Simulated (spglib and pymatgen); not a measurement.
SrNb$_{6}$O$_{16}$: orthorhombic, a = 3.9169 Å, b = 10.5420 Å, c = 15.0306 Å, α = 90.00°, β = 90.00°, γ = 90.00°.

### Question
Compute d for (2 -2 1) and (032) and their interplanar angle.

### Answer
d(2 -2 1) = 1.822 Å, d(032) = 3.183 Å, angle between normals 105.2°; both lie in the zone [-7 -4 6].

### Question
Compute d for (3 3 -1) and (1 1 -2) and their interplanar angle.

### Answer
d(3 3 -1) = 1.220 Å, d(1 1 -2) = 3.299 Å, angle between normals 21.4°; both lie in the zone [-1 1 0].

### Question
Give the spacings of the planes (010) and (213) and the angle between them.

### Answer
d(010) = 10.542 Å, d(213) = 1.797 Å, angle between normals 80.2°; both lie in the zone [3 0 -2].

Structure: Materials Project mp-14482, relaxed with DFT. Worked out with spglib and pymatgen to 0.01 Å.
